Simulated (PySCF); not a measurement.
Gas-phase reaction: SH + 2 O → SO₂ + H

Computed with PySCF (xtb for GFN2) and rigid-rotor harmonic-oscillator thermochemistry at 1 bar. Table values come from the NASA 1993 polynomials. † marks an energy on the PBE0/def2-TZVP geometry and frequencies; other levels use their own. CCSD(T) freezes the core. 6-31G* has spherical d functions here. Open shells (unrestricted): SH (multiplicity 2, electronic degeneracy 4), O (multiplicity 3, electronic degeneracy 9), H (multiplicity 2); the rest are closed-shell singlets. GFN2 has no spin-polarisation term. Spin-orbit splitting is ignored; it lowers the true energy and changes the entropy of SH, O. B3LYP is the form with VWN-RPA correlation. CCSD(T) isn't extrapolated to the basis-set limit; its ΔH°(298 K) is -507.2 kJ in def2-SVP and -655.0 kJ in def2-TZVPP. The harmonic model lacks anharmonicity and excited electronic states, which grow with temperature; levels with a mode under 35 cm⁻¹ are left out. The table's entry may be an old estimate for SH (not checked at source). Warning, large T1 diagnostic: SO₂ (CCSD(T)/def2-SVP†, CCSD(T)/def2-TZVPP†).

```tsv
level	ΔH°(298 K), kJ	minus table	ΔG°(800 K), kJ
table	-716.5	-	-589.9
B3LYP/def2-TZVP†	-677.6	38.9	-548.9
CCSD(T)/def2-SVP†	-507.2	209.3	-378.5
CCSD(T)/def2-TZVPP†	-655.0	61.5	-526.3
GFN2-xTB	-1374.3	-657.8	-1246.5
HF/6-31G*	-90.6	625.9	39.0
PBE/def2-TZVP†	-797.6	-81.1	-668.9
PBE0/def2-QZVP†	-699.5	17.0	-570.8
PBE0/def2-TZVP	-691.2	25.3	-562.5
```
